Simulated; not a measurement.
Molecule: Si2H4 (charge +1, doublet). 
Structure (B3LYP-D3(BJ)/def2-TZVP minimum search):
```xyz
6

Si    -1.1190    -0.0475    -0.0088
Si     1.1190     0.0475     0.0088
H     -1.9058     1.1891    -0.1020
H     -1.7996    -1.3464     0.0730
H      1.9058    -1.1891     0.1020
H      1.7996     1.3464    -0.0730
```
Charge +1, spin multiplicity 2.

Basis-set convergence of Hartree-Fock and MP2 correlation energies (hartree) with the program. Correlated levels leave the core frozen unless marked. Open shells are spin-unrestricted. Spin-orbit coupling is left out. No relativistic terms.

```json
[
 {"basis": "cc-pV(D+d)Z", "functions": "66", "E(HF)": "-579.87702", "E(corr, MP2)": "-0.16368"},
 {"basis": "cc-pV(T+d)Z", "functions": "134", "E(HF)": "[?]", "E(corr, MP2)": "[?]"}
]
```

Some entries are withheld; supply them.


- cc-pV(T+d)Z, E(HF): -579.90094
- cc-pV(T+d)Z, E(corr, MP2): -0.20109
